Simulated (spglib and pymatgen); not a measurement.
Simulated powder pattern, Fe Kα, λ = 1.93735 Å (kinematic, ideal powder, no thermal factors, no anomalous dispersion; the 14 strongest lines at most, above 1 %, up to 2θ = 90°):

```
2θ (°)  I/Imax (%)
------  ----------
26.34          100
27.50          6.8
30.89          4.8
32.90           15
39.34           46
43.39           24
48.02          7.9
52.21           11
60.01          4.5
60.04           10
70.65          4.4
79.65          5.2
80.85          9.8
84.03          6.2
```

Problem. To which candidate does the pattern belong?
A. NbP, I4₁md (No. 109), a = b = 3.3498 Å, c = 11.4802 Å, α = β = γ = 90.00°
B. P2O5, Fdd2 (No. 43), a = 8.1282 Å, b = 16.3028 Å, c = 5.2384 Å, α = β = γ = 90.00°
C. GaP, F-43m (No. 216), a = b = c = 5.4516 Å, α = β = γ = 90.00°
D. BP, P6₃mc (No. 186), a = b = 3.1883 Å, c = 5.2901 Å, α = β = 90.00°, γ = 120.00°

Solution. B, P2O5, Fdd2 (No. 43), a = 8.1282 Å, b = 16.3028 Å, c = 5.2384 Å, α = β = γ = 90.00°

Other candidates: BP, DFT-relaxed, Materials Project mp-1008559; NbP, DFT-relaxed, Materials Project mp-9339; GaP, DFT-relaxed, Materials Project mp-2490.

Structure: Materials Project mp-2452, relaxed with DFT. Worked out with spglib and pymatgen to 0.01 Å.
